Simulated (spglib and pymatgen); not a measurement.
A powder of Ti2C is cubic.

Simulated powder pattern, Cu Kα1, λ = 1.54056 Å (kinematic, ideal powder, no thermal factors, no anomalous dispersion; the 18 strongest lines at most, above 1 %, up to 2θ = 90°):

| 2θ (°) | I/Imax (%) |
|---|---|
| 17.80 | 13 |
| 36.04 | 100 |
| 41.86 | 74 |
| 55.30 | 3.7 |
| 60.69 | 42 |
| 63.79 | 1.3 |
| 72.66 | 31 |
| 76.45 | 13 |
| 79.25 | 2.0 |
| 86.63 | 1.4 |

Problem. Assign Miller indices and find the cell.

Solution. With 1/d² = (h² + k² + l²)/a², the values of sin²θ stand in the ratios 3 : 12 : 16 : 27 : 32 : 35 : 44 : 48 : 51 : 59. Centring F, a = b = c = 8.625 Å, α = β = γ = 90.00°. Lines: 17.80° (111), 36.04° (222), 41.86° (400), 55.30° (511)+(333), 60.69° (440), 63.79° (531), 72.66° (622), 76.45° (444), 79.25° (551)+(711), 86.63° (553)+(731). The structure behind the pattern has space group Fd-3m, origin choice 1 (No. 227); the lines alone need not fix it.

Structure: Materials Project mp-10721, relaxed with DFT. By spglib and pymatgen, symprec 0.01 Å.
